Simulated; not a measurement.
Scan of H2N, doublet: symmetric bend, bond length relaxed. Scanned: H-N-H angle. Other coordinates (N-H bond length) were minimised at PBE0/def2-TZVP.

Computed with: NEVPT2/cc-pVDZ = SC NEVPT2 on CASSCF(7,6)/cc-pVDZ, frozen core; CCSD(T)/cc-pVDZ = CCSD(T) on UHF/cc-pVDZ, frozen core run with an electronic-structure code; UKS-CAM-B3LYP/cc-pVDZ = unnamed code with unrestricted CAM-B3LYP/cc-pVDZ; UKS-PBE/cc-pVDZ = unrestricted PBE/cc-pVDZ; NEVPT4(SD)/cc-pVDZ = unnamed code with FIC NEVPT4(SD) on CASSCF(7,6)/cc-pVDZ, frozen core; MRCISD+Q/cc-pVDZ = FIC MRCISD+Q on CASSCF(7,6)/cc-pVDZ, frozen core; CCSDT(Q)/cc-pVDZ = CCSDT(Q) on UHF/cc-pVDZ, frozen core; FCI/cc-pVDZ = full CI/cc-pVDZ, frozen core.

Cost and accuracy over the 16 points of the scan, with FCI/cc-pVDZ as yardstick. Costs are rough ratios of core time on shared cores, each with its mean field (Kohn-Sham runs search longer for lower solutions than correlated ones do); the miss is the largest error against full CI of the profile after the mean shift, in eV.

### Question
Which is the cheapest of these levels that stays within 0.0084 eV of FCI/cc-pVDZ?

### Answer
CCSD(T)/cc-pVDZ.

| level | relative cost | largest error |
|---|---|---|
| NEVPT2/cc-pVDZ | 1 | 0.023 |
| CCSD(T)/cc-pVDZ | 1 | 0.004 |
| UKS-CAM-B3LYP/cc-pVDZ | 1 | 0.147 |
| UKS-PBE/cc-pVDZ | 1 | 0.115 |
| NEVPT4(SD)/cc-pVDZ | 3 | 0.011 |
| MRCISD+Q/cc-pVDZ | 3 | 0.005 |
| CCSDT(Q)/cc-pVDZ | 10 | 0.000 |

Costs within a factor of two of each other count as equal.
